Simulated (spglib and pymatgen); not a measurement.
Film: LaFeSi, P4/nmm, origin choice 1 (No. 129), a = b = 4.1404 Å, c = 7.3063 Å, α = β = γ = 90.00°.

Substrate: TiO2, P4₂/mnm (No. 136), a = b = 4.5998 Å, c = 2.9592 Å, α = β = γ = 90.00°; face (110).

**Question.** Find a small coincidence cell for low-index faces of LaFeSi on TiO2 (110), and its misfit.

**Answer.** One answer among several that fit: lattice matching after Zur and McGill, cells up to 250 Å², about 3 % in length and 1 % in angle, strain as put on the film; geometry alone, chemistry at the interface ignored.

| film face | film meshes | substrate meshes | area (Å²) | side 1 (Å) | side 2 (Å) | angle (°) | strain 1 (%) | strain 2 (%) |
|---|---|---|---|---|---|---|---|---|
| (001) | 9 | 8 | 154.0 | 5.92 | 26.19 | 83.5 | +1.1 | -1.2 |
| (100) | 4 | 6 | 115.5 | 7.15 | 16.16 | 89.3 | -2.2 | -2.4 |
| (110) | none | – | – | – | – | – | – | – |
| (101) | none | – | – | – | – | – | – | – |

TiO2: The structure is the DFT-relaxed one (GGA, GGA+U or r2SCAN) of Materials Project entry mp-2657.

Coordinates from mp-505332 of the Materials Project (computed, not measured). Analysis: spglib and pymatgen, 0.01 Å.
